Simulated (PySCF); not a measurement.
Gas-phase reaction: 3 OH + O₃ ⇌ 3 HO₂

Energies from PySCF (xtb for GFN2), thermal terms from the rigid-rotor harmonic-oscillator model, ideal gas at 1 bar. The comparison is the NASA 1993 polynomial table, which mixes measured and estimated data. After a fit of one offset per element over all species, the range-separated, M06-2X, PBE0/def2-QZVP and CCSD(T)/def2-TZVPP enthalpies, where run, lie to one side of the table for O₃ (+19 kJ/mol): a fault of the table's entry, another state or a shared error of the levels is possible; this was not checked at source. † marks an energy on the PBE0/def2-TZVP geometry and frequencies; other levels use their own. MP2 and CCSD(T) freeze the core. 6-31G* has spherical d functions here. Open shells (unrestricted): OH (multiplicity 2, electronic degeneracy 4), HO₂ (multiplicity 2); the rest are closed-shell singlets. GFN2 has no spin-polarisation term. Spin-orbit splitting is ignored; it lowers the true energy and changes the entropy of OH. MP2 isn't extrapolated to the basis-set limit; its ΔH°(298 K) is -160.0 kJ in def2-SVP and -150.2 kJ in def2-TZVPP. CCSD(T) isn't extrapolated to the basis-set limit; its ΔH°(298 K) is -224.1 kJ in def2-SVP and -219.1 kJ in def2-TZVPP. The harmonic model lacks anharmonicity and excited electronic states, which grow with temperature; levels with a mode under 35 cm⁻¹ are left out. Strong static correlation: O₃. The table's entry may be an old estimate for OH, HO₂ (not checked at source). Warning, large T1 diagnostic: O₃ (CCSD(T)/def2-SVP†).

```csv
level,"ΔH°(298 K), kJ",minus table,"ΔG°(800 K), kJ"
table,-222.2,-,-134.2
CCSD(T)/def2-SVP†,-224.1,-1.9,-136.2
GFN2-xTB,-421.2,-199.0,-333.4
HF/6-31G*,-248.1,-25.9,-161.1
HF/def2-TZVP†,-247.3,-25.1,-159.3
MP2/def2-TZVPP†,-150.2,72.0,-62.2
PBE/def2-SVP,-320.0,-97.8,-231.7
PBE/def2-TZVP†,-285.7,-63.5,-197.7
LDA/def2-TZVP†,-375.3,-153.1,-287.4
```
